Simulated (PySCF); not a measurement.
Gas-phase reaction: 4 AlCl3 + Al2H6 ⇌ 6 AlHCl2

Energies from PySCF, thermal terms from the rigid-rotor harmonic-oscillator model, ideal gas at 1 bar. † marks an energy on the PBE0/def2-TZVP geometry and frequencies. MP2 freezes the core. All species are closed-shell singlets. Al2H6, AlHCl2: computed as isolated molecules; such fragments, hydroxides, amides, oligomers or adducts are transient or little studied in the gas. MP2 isn't extrapolated to the basis-set limit; its ΔH°(298 K) is 85.0 kJ in def2-SVP and 87.9 kJ in def2-TZVPP. The harmonic model lacks anharmonicity and excited electronic states, which grow with temperature; levels with a mode under 35 cm⁻¹ are left out.

ΔH° and ΔS° at 298 K: BLYP/def2-TZVP† 48 kJ, 203 J/K; MP2/def2-TZVPP† 88 kJ, 203 J/K; PBE0/def2-QZVP† 84 kJ, 203 J/K; PBE0/def2-SVP† 85 kJ, 203 J/K.

**Question.** With the heat capacities included, give log10 K (1 bar) at 1000, 1200, 1400, 1600, 2500 K from BLYP/def2-TZVP†, MP2/def2-TZVPP†, PBE0/def2-QZVP†, PBE0/def2-SVP†.

**Answer.** 
| T (K) | BLYP/def2-TZVP† | MP2/def2-TZVPP† | PBE0/def2-QZVP† | PBE0/def2-SVP† |
|---|---|---|---|---|
| 1000 | 7.9 | 5.8 | 6.0 | 5.9 |
| 1200 | 8.2 | 6.5 | 6.6 | 6.6 |
| 1400 | 8.4 | 6.9 | 7.1 | 7.0 |
| 1600 | 8.6 | 7.3 | 7.4 | 7.4 |
| 2500 | 8.9 | 8.0 | 8.1 | 8.1 |
